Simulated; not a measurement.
The cell below is in an arbitrary setting: basis, origin, orientation and order of atoms are not standard.

```yaml
crystal:
  lattice:
    - [4.21594, 3.49382, 0.38183]
    - [-0.69358, 1.41162, -5.25861]
    - [-0.67516, 5.27471, -1.35952]
  atoms:
    - { symbol: Bi, position: [0.75360, 0.59088, 0.86798] }
    - { symbol: Bi, position: [0.25360, 0.09088, 0.86798] }
    - { symbol: In, position: [0.00360, 0.34088, 0.36798] }
    - { symbol: In, position: [0.50360, 0.84088, 0.36798] }
```

Reduce this cell to its standard setting and name the space group.

Cubic, point group m-3m, Pearson symbol cP2, CsCl type structure; the primitive cell holds 2 atoms. Sites, in one of the equivalent choices of origin:

Space group Pm-3m (No. 221); a = 3.8812 Å, b = 3.8812 Å, c = 3.8812 Å, α = 90.00°, β = 90.00°, γ = 90.00°

```csv
atom,site,symmetry,x,y,z
In,1a,m-3m,0.0000,0.0000,0.0000
Bi,1b,m-3m,0.5000,0.5000,0.5000
```

The structure was relaxed: r2SCAN, not spin-polarised, no dispersion term. The cell is a decorated prototype, which may or may not be a known phase. (spglib and pymatgen; tolerance 0.01 Å.)
